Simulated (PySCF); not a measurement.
Gas-phase reaction: 2 AlH3 + C5H8 (cyclic) + 2 CHF2 → 2 Al(CH3)F2 + 5 CH2

Energies from PySCF, thermal terms from the rigid-rotor harmonic-oscillator model, ideal gas at 1 bar. † marks an energy on the PBE0/def2-TZVP geometry and frequencies. MP2 freezes the core. Open shells (unrestricted): CHF2 (multiplicity 2), CH2 (multiplicity 3); the rest are closed-shell singlets. AlH3, CHF2, Al(CH3)F2: computed as isolated molecules; such fragments, hydroxides, amides, oligomers or adducts are transient or little studied in the gas. MP2 isn't extrapolated to the basis-set limit.

HF/def2-TZVP† gives ΔH°(298 K) = -49 kJ.

Question: What do MP2/def2-TZVPP†, BLYP/def2-TZVP†, ωB97M-V/def2-TZVP† give?

Answer: MP2/def2-TZVPP†: 437 kJ; BLYP/def2-TZVP†: 494 kJ; ωB97M-V/def2-TZVP†: 516 kJ. For scale, ΔH°(298 K) is -49 kJ at this level, 516 kJ at ωB97M-V/def2-TZVP†, and runs from -49 to 839 kJ over the 17 levels computed.
